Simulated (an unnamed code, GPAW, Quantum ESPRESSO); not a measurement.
# The valence band of BH5CN2 as photoemission sees it, part 2 of 8

Aim: the valence spectrum of BH5CN2 from He I to hard X-rays, and which orbitals make each feature.

unnamed code, Quantum ESPRESSO 7.5 and GPAW 26.7.0; DFT, PBE, plane-wave PAW, default files, scalar-relativistic (the session's first sound run).

So far: Starting point; Self-consistent run, DOS and bands.

## 2. Self-consistent run, DOS and bands (continued)

The intensity has structure finer than the step of the table below, so its rows give means over 0.5 eV, whole bins alone (the curve runs from -17.9 to 1.38 eV). Peaks (eV: height): N K -6.22: 99.6, -3.92: 47.9, -1.62: 83.8; N K, E along x -6.22: 81.2, -3.92: 66.0, -2.32: 65.8; N K, E along y -6.22: 137, -1.62: 125; N K, E along z -6.22: 81.1, -3.92: 55.6, -1.02: 74.7; C K -15.32: 16.7, -7.52: 32.3, -1.72: 99.4.

Shapes are the site's partial DOS without matrix elements, which overweights lines from ligand s bands. Table of intensity by emission energy less the core level's binding energy, zero at the valence-band maximum; means over each step; 7 of 12 lines; values in % of the unpolarised maximum:

```
emission energy less the core level's binding energy (eV)    N K  N K, E along x  N K, E along y  N K, E along z    C K  C K, E along x  C K, E along y
                                                    -17.5  0.399           0.596           0.442           0.159  0.827            1.41            1.00
                                                    -17.0  0.650           0.990           0.707           0.254   1.39            2.37            1.68
                                                    -16.5   1.19            1.86            1.30           0.409   2.74            4.69            3.30
                                                    -16.0   2.41            3.98            2.81           0.426   6.63            11.4            8.17
                                                    -15.5   4.73            8.05            5.72           0.418   14.4            24.9            17.9
                                                    -15.0   4.23            7.19            5.13           0.363   12.9            22.2            16.0
                                                    -14.5   1.88            3.12            2.26           0.263   5.29            9.08            6.57
                                                    -14.0  0.915            1.44            1.07           0.235   2.23            3.81            2.76
                                                    -13.5  0.607           0.885           0.694           0.243   1.23            2.08            1.51
                                                    -13.0  0.497           0.672           0.554           0.266  0.812            1.36           0.994
                                                    -12.5  0.465           0.588           0.506           0.302  0.612            1.02           0.744
                                                    -12.0  0.476           0.571           0.507           0.350  0.512           0.842           0.618
                                                    -11.5  0.519           0.599           0.543           0.416  0.471           0.767           0.564
                                                    -11.0  0.596           0.671           0.612           0.506  0.473           0.767           0.563
                                                    -10.5  0.717           0.796           0.722           0.635  0.521           0.844           0.616
                                                    -10.0  0.907            1.00           0.889           0.830  0.632            1.03           0.745
                                                     -9.5   1.22            1.37            1.15            1.15  0.866            1.44            1.02
                                                     -9.0   1.81            2.09            1.58            1.76   1.41            2.39            1.66
                                                     -8.5   3.27            4.07            2.40            3.35   3.17            5.50            3.72
                                                     -8.0   9.10            12.7            4.51            10.1   12.5            22.0            14.6
                                                     -7.5   19.9            28.1            9.25            22.5   29.3            52.0            34.4
                                                     -7.0   23.8            24.9            23.4            23.1   14.9            25.8            17.6
                                                     -6.5   68.5            56.3            90.9            58.1   5.63            7.80            7.21
                                                     -6.0   79.2            64.5             112            61.6   4.10            4.66            5.56
                                                     -5.5   23.9            19.9            33.9            17.9   1.98            2.36            2.63
                                                     -5.0   8.93            8.80            10.1            7.91   1.73            1.89            2.45
                                                     -4.5   15.6            19.7            9.65            17.3   4.83            4.40            8.41
                                                     -4.0   41.9            57.3            19.7            48.6   14.5            13.0            26.5
                                                     -3.5   22.7            31.2            11.5            25.3   8.51            7.63            13.8
                                                     -3.0   16.4            23.7            10.8            14.6   9.61            6.33            9.74
                                                     -2.5   42.7            58.2            28.7            41.1   37.4            23.2            32.4
                                                     -2.0   66.3            62.7            78.2            57.9   83.4            83.7            64.3
                                                     -1.5   77.0            60.8             105            65.3   82.2            83.9            52.6
                                                     -1.0   55.4            55.8            40.3            70.0   49.0            20.3            61.4
                                                     -0.5   33.9            30.4            24.4            46.7   21.8            11.8            25.2
                                                      0.0   22.9            19.5            19.2            29.9   11.7            9.69            9.96
                                                      0.5   4.06            3.68            3.52            4.99   2.15            1.72            1.97
                                                      1.0   1.30            1.25            1.21            1.45  0.792           0.663           0.754
```

ELF in the ab plane at fractional z = 0.137, with atoms of N and C and B within 0.2 Å of it. It is the smooth field of the valence electrons, not physical close to the nuclei.

Ten even steps from '0' (0.00) to '9' (1.00), each cell a mean:
```
0002433898665310012200
0013520477643100378850
0014521354210001799982
0002457885100003799993
0001379998300024689972
0000279999300135336631
3100059997100145202565
6420003542000134326986
7652000000000012358854
8775200000000001158614
6578500000000000036657
3388610001233100014678
6899610013678751002567
8887200145778985000246
6641001357745897100024
1100002567843886100001
0000014762687773000000
0000125882377641000000
```
Columns run along a (8.0 Å), rows up along b (6.5 Å). Atoms in or near the plane, at fractional coordinates: N at (0.04, 0.35), N at (0.54, 0.15), C at (0.93, 0.47), C at (0.43, 0.03), B at (0.78, 0.62), B at (0.28, 0.88).

Electrostatic potential energy in the ab plane at fractional z = 0.137, with atoms of N and C and B within 0.2 Å of it. With pseudopotentials it is smooth inside the atoms' cores, unlike the true potential.

Ten even steps from '0' (-58 eV) to '9' (5 eV), each cell a mean:
```
9999854663589999999999
9999720378899999999999
9999720389999999998999
9999865789999999987899
9999998789999999877999
9999999789999998425899
9999999999999997102799
9999999999999998424767
7999999999999999777402
5789999999999999997200
1159999999999999998522
0049999999999999999885
3369999999999999999997
8899999999855899999999
9999999998600599999999
9999999975300499999999
9999999830034799999999
9999988720068999999999
```
Columns run along a (8.0 Å; values clipped at the 3rd and 97th percentile), rows up along b (6.5 Å). Atoms in or near the plane, at fractional coordinates: N at (0.04, 0.35), N at (0.54, 0.15), C at (0.93, 0.47), C at (0.43, 0.03), B at (0.78, 0.62), B at (0.28, 0.88).

Valence density in the ab plane at fractional z = 0.137, with atoms of N and C and B within 0.2 Å of it. It is the smooth field of the valence electrons, not physical close to the nuclei.

Values in e/Å³, 10 rows by 16 columns, each cell a mean:
```
0.0 0.1 0.2 0.5 0.6 0.9 1.2 0.8 0.3 0.1 0.0 0.0 0.0 0.1 0.0 0.0
0.0 0.0 0.2 0.5 0.7 0.7 0.4 0.1 0.0 0.0 0.0 0.1 0.3 0.5 0.2 0.0
0.0 0.0 0.1 0.2 0.6 0.8 0.3 0.1 0.0 0.0 0.1 0.3 0.7 0.8 0.3 0.1
0.1 0.0 0.0 0.1 0.2 0.3 0.1 0.0 0.0 0.1 0.2 0.6 0.6 0.7 0.5 0.2
0.6 0.2 0.1 0.0 0.0 0.0 0.0 0.0 0.0 0.0 0.2 0.4 0.6 1.0 1.6 1.1
2.5 1.3 0.3 0.1 0.0 0.0 0.0 0.0 0.0 0.0 0.1 0.1 0.2 0.6 1.5 2.4
3.3 2.8 0.6 0.1 0.0 0.0 0.0 0.1 0.1 0.1 0.1 0.0 0.0 0.1 0.5 1.6
0.8 0.7 0.2 0.0 0.0 0.0 0.2 0.6 1.6 1.4 0.3 0.1 0.0 0.0 0.1 0.3
0.1 0.1 0.0 0.0 0.1 0.2 0.8 2.1 3.6 2.7 0.6 0.1 0.0 0.0 0.0 0.0
0.0 0.0 0.1 0.1 0.3 0.8 1.7 2.1 1.7 0.8 0.2 0.0 0.0 0.0 0.0 0.0
```
Columns run along a (8.0 Å), rows up along b (6.5 Å). Atoms in or near the plane, at fractional coordinates: N at (0.04, 0.35), N at (0.54, 0.15), C at (0.93, 0.47), C at (0.43, 0.03), B at (0.78, 0.62), B at (0.28, 0.88).

The spectra weight each projected shell by its atomic cross section (Dirac–Hartree–Slater) and angular factor, for linear light with the analyser at 0° from the polarisation. Broadening, on top of any smearing of the DOS itself: a Gaussian of 0.6 eV and a Lorentzian of 0.1 eV plus 0.05 times the binding energy (full widths), Fermi edge at 300 K. Curves are cut 10 eV under the photon energy, above any shell that the free atom's threshold puts out of reach, or at the lower edge of the window: 11.2 eV at 21.2 eV, 17.9 eV at 60 eV, 17.9 eV at 1486.7 eV, 17.9 eV at 2150 eV and 17.9 eV at 9251.7 eV. Dipole terms alone, which is rough above 3 keV; no background, satellites or final-state effects.

Share of each shell in the spectrum's area (%), by photon energy:

```
shell  21.2 eV  60 eV  1486.7 eV  2150 eV  9251.7 eV
 B 2s      1.7    3.0        5.0      4.8        4.2
 B 2p      9.8    3.6        0.1      0.1        0.0
 C 2s      1.0    5.5       15.2     15.2       14.7
 C 2p     16.3   10.7        0.6      0.4        0.1
 H 1s     19.2    5.0        0.6      0.5        0.3
 N 2s      0.0   15.9       73.6     75.9       80.1
 N 2p     52.1   56.3        4.9      3.2        0.6
```

At this level the gap is 5.47 eV on the path.

## 3. With PBEsol

This step: DFT, PBEsol, plane-wave PAW, default files, scalar-relativistic (unnamed code).

The run is repeated with PBEsol on the same cell, to see how much the levels hang on the functional.

File input.yaml:

```yaml
crystal:
  lattice:
    - [7.979704, 0.0, 0.0]
    - [0.0, 6.542905, 0.0]
    - [0.0, 0.0, 7.060796]
  atoms:
    - { symbol: "N", position: [0.960579, 0.649186, 0.620812] }
    - { symbol: "N", position: [0.039421, 0.350814, 0.120812] }
    - { symbol: "N", position: [0.539421, 0.149186, 0.120812] }
    - { symbol: "N", position: [0.460579, 0.850814, 0.620812] }
    - { symbol: "N", position: [0.337767, 0.456378, 0.825384] }
    - { symbol: "N", position: [0.662233, 0.543622, 0.325384] }
    - { symbol: "N", position: [0.162233, 0.956378, 0.325384] }
    - { symbol: "N", position: [0.837767, 0.043622, 0.825384] }
    - { symbol: C, position: [0.071631, 0.533923, 0.63717] }
    - { symbol: C, position: [0.928369, 0.466077, 0.13717] }
    - { symbol: C, position: [0.428369, 0.033923, 0.13717] }
    - { symbol: C, position: [0.571631, 0.966077, 0.63717] }
    - { symbol: B, position: [0.221493, 0.378734, 0.65665] }
    - { symbol: B, position: [0.778507, 0.621266, 0.15665] }
    - { symbol: B, position: [0.278507, 0.878734, 0.15665] }
    - { symbol: B, position: [0.721493, 0.121266, 0.65665] }
    - { symbol: H, position: [0.302124, 0.381924, 0.511096] }
    - { symbol: H, position: [0.697876, 0.618076, 0.011096] }
    - { symbol: H, position: [0.197876, 0.881924, 0.011096] }
    - { symbol: H, position: [0.802124, 0.118076, 0.511096] }
    - { symbol: H, position: [0.167001, 0.208492, 0.687551] }
    - { symbol: H, position: [0.832999, 0.791508, 0.187551] }
    - { symbol: H, position: [0.332999, 0.708492, 0.187551] }
    - { symbol: H, position: [0.667001, 0.291508, 0.687551] }
    - { symbol: H, position: [0.27526, 0.45922, 0.952814] }
    - { symbol: H, position: [0.72474, 0.54078, 0.452814] }
    - { symbol: H, position: [0.22474, 0.95922, 0.452814] }
    - { symbol: H, position: [0.77526, 0.04078, 0.952814] }
    - { symbol: H, position: [0.44153, 0.365232, 0.843211] }
    - { symbol: H, position: [0.55847, 0.634768, 0.343211] }
    - { symbol: H, position: [0.05847, 0.865232, 0.343211] }
    - { symbol: H, position: [0.94153, 0.134768, 0.843211] }
    - { symbol: H, position: [0.377456, 0.602593, 0.793311] }
    - { symbol: H, position: [0.622544, 0.397407, 0.293311] }
    - { symbol: H, position: [0.122544, 0.102593, 0.293311] }
    - { symbol: H, position: [0.877456, 0.897407, 0.793311] }
kpoints:
  mp_grid: { grid: [4, 4, 4] }
  band_path:
    path:
      - [0.0, 0.0, 0.0]
      - [0.5, 0.0, 0.0]
      - [0.5, 0.5, 0.0]
      - [0.0, 0.5, 0.0]
      - [0.0, 0.0, 0.0]
      - [0.0, 0.0, 0.5]
      - [0.5, 0.0, 0.5]
      - [0.5, 0.5, 0.5]
      - [0.0, 0.5, 0.5]
      - [0.0, 0.0, 0.5]
    npoints: 6
scf:
  occupations: { method: fermi_dirac, width: 0.02 }
  n_extra_bands: 40
hamiltonian:
  xc: pbesol
  pseudopotentials: { kind: paw }
output:
  forces: true
  stress: true
  dos:
    projected:
      site_lists:
        "N": [0, 1, 2, 3, 4, 5, 6, 7]
        C: [8, 9, 10, 11]
        B: [12, 13, 14, 15]
        H: [16, 17, 18, 19, 20, 21, 22, 23, 24, 25, 26, 27, 28, 29, 30, 31, 32, 33, 34, 35]
    de: 0.05
    e_range: [-36, 12]
    nscf_kmesh: { grid: [6, 6, 6] }
  fatbands: true
```

Command:

```sh
$ dft run input.yaml --threads 4 --pin off --max-ram 12288MiB --backend cpu --events-out ev --progress --plain --runs-dir out
```

Numbers of over 12 decimals in the logs are rounded to 6 here.

What it wrote:

```text
[...]
Crystal: 36 atoms, lattice volume = 368.647 Å³
Basis set: ecut = 420 eV, 7193 PW (Γ), exchange–correlation on 108×90×96 points (8 copies of the dense FFT grid, shifted against one another)
Bands: 84, of which v1, the nominal top of the filled ones, is band 44 counted from 1 (43 counted from 0)
Symmetry: 4 space group operations
[...]
k-points: 27 of 64 (time reversal used)
[...]
SCF iter   1: F=—  HF=-4945.567434 eV  |F-HF|=—  |Δ(HF+E_count)|=         —  Δρ=6.71e-3  dr2=1.55e-1  ethr=1.77e-3  ⟨swp⟩=6.1  Hψ=10622  notcnv=0  defer=289
[...]
SCF iter   8: F=-4945.538158 eV  HF=-4945.538158 eV  |F-HF|=1.30e-8  |Δ(HF+E_count)|=   7.26e-7  Δρ=1.22e-6  dr2=6.19e-9  ethr=1.14e-10  ⟨swp⟩=13.0  Hψ=13609  notcnv=0
SCF 1 converged in 8 iterations: F = -4945.538158 eV  dr2 = 6.19e-9
[...]
NSCF: frozen V_eff on 55 k-points
[...]
SCF converged after 8 iterations
Free energy (F): -4945.538158 eV
[...]
Internal energy: -4945.538158 eV  (E = F + TS)
E sigma→0 (E₀):  -4945.538158 eV
Fermi energy:    0.871501 eV
[...]
--- Forces (eV/Å), atoms counted from 1 ---
  atom   1  N      0.18842556    -0.15211694     0.03839453
  atom   2  N     -0.18842556     0.15211694     0.03839453
  atom   3  N     -0.18842556    -0.15211694     0.03839453
  atom   4  N      0.18842556     0.15211694     0.03839453
  atom   5  N     -0.28426944    -0.13623535    -0.28141370
  atom   6  N      0.28426944     0.13623535    -0.28141370
  atom   7  N      0.28426944    -0.13623535    -0.28141370
  atom   8  N     -0.28426944     0.13623535    -0.28141370
  atom   9  C     -0.20436257     0.14804416    -0.03681751
  atom  10  C      0.20436257    -0.14804416    -0.03681751
  atom  11  C      0.20436257     0.14804416    -0.03681751
  atom  12  C     -0.20436257    -0.14804416    -0.03681751
  atom  13  B     -0.05093073     0.28245116     0.14120007
  atom  14  B      0.05093073    -0.28245116     0.14120007
  atom  15  B      0.05093073     0.28245116     0.14120007
  atom  16  B     -0.05093073    -0.28245116     0.14120007
  atom  17  H      0.05593319    -0.03324092    -0.11447384
  atom  18  H     -0.05593319     0.03324092    -0.11447384
  atom  19  H     -0.05593319    -0.03324092    -0.11447384
  atom  20  H      0.05593319     0.03324092    -0.11447384
  atom  21  H      0.00243229    -0.08792089     0.12038081
  atom  22  H     -0.00243229     0.08792089     0.12038081
  atom  23  H     -0.00243229    -0.08792089     0.12038081
  atom  24  H      0.00243229     0.08792089     0.12038081
  atom  25  H     -0.13418271    -0.00724963     0.14082712
  atom  26  H      0.13418271     0.00724963     0.14082712
  atom  27  H      0.13418271    -0.00724963     0.14082712
  atom  28  H     -0.13418271     0.00724963     0.14082712
  atom  29  H      0.10431596    -0.07172092     0.00587647
  atom  30  H     -0.10431596     0.07172092     0.00587647
  atom  31  H     -0.10431596    -0.07172092     0.00587647
  atom  32  H      0.10431596     0.07172092     0.00587647
  atom  33  H      0.17147468     0.17099131    -0.01397045
  atom  34  H     -0.17147468    -0.17099131    -0.01397045
  atom  35  H     -0.17147468     0.17099131    -0.01397045
  atom  36  H      0.17147468    -0.17099131    -0.01397045
  max |Σ_I F_I| component: 1.40e-5 eV/Å
--- Stress (GPa, compression-positive) ---
       -1.044096       0.000000       0.000000
        0.000000      -0.896347       0.000000
        0.000000       0.000000      -0.471485
  P = ⅓ Tr σ = -0.8040 GPa (-8.040 kbar)
--- Band table (eV; the first three rows and the last of 27) ---
  k-point 0: bands = [... 40 lower, -2.4475, -1.9502, -1.9491, -1.8423, 3.5299, 3.8072, 4.1593, 4.3903, ... 36 higher]
  k-point 1: bands = [... 40 lower, -2.4025, -2.0382, -1.9268, -1.8522, 3.6739, 3.9094, 4.1591, 4.2830, ... 36 higher]
  k-point 2: bands = [... 40 lower, -2.2377, -2.2377, -1.8832, -1.8832, 4.0012, 4.0012, 4.1076, 4.1076, ... 36 higher]
  k-point 26: bands = [... 40 lower, -2.1045, -2.1045, -1.9753, -1.9753, 3.9783, 3.9783, 4.0408, 4.0408, ... 36 higher]
```

The job ended after 2.7 min (4 threads of Arm Neoverse V1, shared host; peak memory 1.7 GiB; 11 min of CPU time).

Numbers from this step:

```yaml
free_energy: -4945.5382 eV
fermi_energy: 0.8715 eV
pressure: -0.8040 GPa
gap_on_the_k_mesh: 5.350 eV
share_of_occupied_states_in_no_projected_shell: 0.0095 of the occupied states in the window
gap_on_the_path: 5.351 eV
least_direct_gap_on_the_path: 5.372 eV
```

Electronic bands along the path, in eV, zero at the valence-band maximum; v1 is the highest filled band, c1 the lowest empty one:

```
  point     v4     v3     v2     v1    c1    c2    c3    c4
      Γ  -0.63  -0.13  -0.13  -0.02  5.35  5.63  5.98  6.21
halfway  -0.59  -0.26  -0.10   0.00  5.50  5.71  6.05  6.17
      X  -0.46  -0.46  -0.04  -0.04  5.79  5.79  6.07  6.07
halfway  -0.41  -0.41  -0.05  -0.05  5.74  5.74  6.11  6.11
      S  -0.36  -0.36  -0.07  -0.07  5.72  5.72  6.08  6.08
halfway  -0.34  -0.34  -0.09  -0.09  5.61  5.61  6.20  6.20
      Y  -0.32  -0.32  -0.11  -0.11  5.54  5.54  6.25  6.25
halfway  -0.53  -0.13  -0.12  -0.10  5.43  5.60  6.07  6.27
      Γ  -0.63  -0.13  -0.13  -0.02  5.35  5.63  5.98  6.21
halfway  -0.58  -0.22  -0.11  -0.03  5.49  5.73  5.98  6.10
      Z  -0.42  -0.42  -0.06  -0.06  5.82  5.82  5.93  5.93
halfway  -0.37  -0.37  -0.12  -0.12  5.85  5.85  5.93  5.93
      U  -0.25  -0.25  -0.25  -0.25  5.90  5.90  5.90  5.90
halfway  -0.28  -0.28  -0.19  -0.19  5.84  5.84  5.89  5.89
      R  -0.28  -0.28  -0.15  -0.15  5.80  5.80  5.86  5.86
halfway  -0.29  -0.29  -0.14  -0.14  5.75  5.75  5.98  5.98
      T  -0.30  -0.30  -0.14  -0.14  5.74  5.74  6.07  6.07
halfway  -0.36  -0.36  -0.09  -0.09  5.76  5.76  6.03  6.03
      Z  -0.42  -0.42  -0.06  -0.06  5.82  5.82  5.93  5.93
```

Of the projections kept (N s, N p, C s, C p, B s, B p, H s, not projected), the largest for each band there; the rest of the weight can lie on other orbitals:

```
point        v4        v3        v2        v1        c1        c2        c3        c4
    Γ  N p 0.33  H s 0.39  H s 0.36  H s 0.36  C p 0.31  C p 0.28  C p 0.41  C p 0.40
    X  H s 0.34  H s 0.34  H s 0.38  H s 0.38  C p 0.39  C p 0.39  N p 0.33  N p 0.33
    S  H s 0.34  H s 0.34  H s 0.38  H s 0.38  C p 0.37  C p 0.37  C p 0.36  C p 0.36
    Y  H s 0.36  H s 0.36  H s 0.37  H s 0.37  C p 0.32  C p 0.32  C p 0.42  C p 0.42
    Γ  N p 0.33  H s 0.39  H s 0.36  H s 0.36  C p 0.31  C p 0.28  C p 0.41  C p 0.40
    Z  H s 0.37  H s 0.37  H s 0.36  H s 0.36  C p 0.36  C p 0.36  C p 0.33  C p 0.33
```

Side by side:

```
                         quantity  this run  base run  difference
             gap on the path (eV)    5.3505    5.4658      -0.115
least direct gap on the path (eV)    5.3722    5.4857      -0.113
           gap on the k-mesh (eV)    5.3505    5.4658      -0.115
```

The two runs differ clearly in the gap on the path: 5.35 eV against 5.47 eV.

At this level the gap is 5.35 eV on the path.

[end of part 2 of 8]

[Logs are printed without paths, hosts, clocks, repeated set-up lines and the standing remarks that a program may print on its own settings, such as how far it seeks lower states.]

[Hosts, paths, dates, database ids (printed as entryN), source tags and the programs' standing remarks are cut or masked in the printed files.]

[Maps of the electrostatic potential energy from the unnamed code leave out the sawtooth potential of an applied field or a dipole correction, so their vacuum need not be flat; work functions include it.]

[Peak lists hold at most the 14 tallest peaks of each spectrum; further lines can be left out.]
